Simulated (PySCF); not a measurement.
Gas-phase reaction: 3 C₄H₆ (butadiene) → 4 C₃H₄ (propyne) + H₂

Method: PySCF energies plus ideal-gas RRHO corrections (1 bar). 'Table' is the NASA 1993 thermochemical table (part measured, part estimated). † marks an energy on the PBE0/def2-TZVP geometry and frequencies. MP2 freezes the core. All species are closed-shell singlets. MP2 isn't extrapolated to the basis-set limit.

ωB97X-V/def2-TZVP† gives ΔH°(298 K) = 427.6 kJ.

**Question.** What does MP2/def2-TZVPP† give, and where does the table lie?

**Answer.** MP2/def2-TZVPP†: 375.6 kJ. Table: 408.0 kJ.
